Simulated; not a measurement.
Input for the program: U-CCSD(T)/cc-pVTZ on C2H4 (SMILES [CH]C), 2S+1 = 1, a spin state set in the input, which need not be the lowest, at the other state's geometry.

Input for the program:
```yaml
crystal:
  periodic: [false, false, false]
  atoms:
    - {symbol: C, position_ang: [0.79329872, -0.28875138, -0.10908271]}
    - {symbol: C, position_ang: [-0.59406081, 0.13850412, 0.04367136]}
    - {symbol: H, position_ang: [1.75275096, 0.14105003, 0.13999969]}
    - {symbol: H, position_ang: [-0.86476418, 0.29819627, 1.09750157]}
    - {symbol: H, position_ang: [-1.28308490, -0.61377953, -0.35217557]}
    - {symbol: H, position_ang: [-0.80032936, 1.07601678, -0.49285759]}
basis:
  gaussian:
    orbitals: cc-pVTZ
correlation: {method: ccsd_t, electrons: outside_noble_gas}
scf: {omitted_lower_state_checks: [cluster_reference]}
magnetization: {spin_polarized: true, initial_magnetization: 0}
```

It printed:

```
WARN dft: RAYON_NUM_THREADS=2 ignored (pool sized by the plan → 2); use --threads N
Functional definition: HF
these checks for a lower state are left out or cut short: cluster_reference
integrals: 0.27 GiB planned
645 factors; integrals over basis functions are off by at most 1.2e-3 eV
mean field: 0.23 GiB planned
mean field evaluation 1: about -2119.2050 eV, gradient 1.5e1 eV
mean field evaluation 2: about -2119.2044 eV, gradient 1.5e1 eV
mean field evaluation 4: about -2120.6618 eV, gradient 1.7e0 eV
mean field evaluation 8: about -2120.6953 eV, gradient 1.1e-1 eV
mean field evaluation 16: about -2121.6026 eV, gradient 9.1e-2 eV
mean field evaluation 32: about -2121.3271 eV, gradient 8.2e-1 eV
mean field evaluation 64: about -2120.6954 eV, gradient 1.9e-5 eV
mean field -2121.60273074 eV, -77.9674622806 hartree, gradient 1.4e-6 eV, S^2 0.913905; 9 other end points of the search recorded, 0 dependent functions left out
2 core orbitals not correlated
reference -2121.60273074 eV, -77.9674622806 hartree; 6, 6 occupied and 108, 108 virtual orbitals, 645 factors
second order -8.05809617 eV of doubles, -0.00000000 eV of singles
coupled cluster: 0.95 GiB planned
cycle   1  -8.65728475 eV  change   -6.0e-1 eV  update   6.1e-2
cycle   2  -8.91564883 eV  change   -2.6e-1 eV  update   2.5e-2
cycle   3  -8.96401922 eV  change   -4.8e-2 eV  update   1.5e-2
cycle   4  -8.97215432 eV  change   -8.1e-3 eV  update   1.1e-2
cycle   5  -8.98526308 eV  change   -1.3e-2 eV  update   7.7e-3
cycle   6  -8.99120940 eV  change   -5.9e-3 eV  update   5.9e-3
cycle   7  -8.99818834 eV  change   -7.0e-3 eV  update   4.9e-3
cycle   8  -9.00463042 eV  change   -6.4e-3 eV  update   3.9e-3
cycle   9  -9.00970136 eV  change   -5.1e-3 eV  update   2.6e-3
cycle  10  -9.01165359 eV  change   -2.0e-3 eV  update   1.0e-3
cycle  11  -9.01163057 eV  change    2.3e-5 eV  update   3.6e-4
cycle  12  -9.01156467 eV  change    6.6e-5 eV  update   1.4e-4
cycle  13  -9.01146455 eV  change    1.0e-4 eV  update   5.1e-5
cycle  14  -9.01146896 eV  change   -4.4e-6 eV  update   1.9e-5
cycle  15  -9.01146713 eV  change    1.8e-6 eV  update   8.2e-6
coupled cluster: 0.95 GiB planned
perturbative correction -0.37323429 eV, -0.0137161073 hartree
WARN: the results are in doubt because among natural orbitals the method converges to other amplitudes
Total energy: -2130.98743216 eV, -78.3123436966 hartree
In doubt: among natural orbitals the method converges to other amplitudes
Checks for a lower state left out: cluster_reference
```

The calculation finished and met its thresholds. Its determinant has ⟨S²⟩ = 0.91, a mixture of spin states.

Warnings raised: other amplitudes.

Cost: around 20 core-seconds (rough).
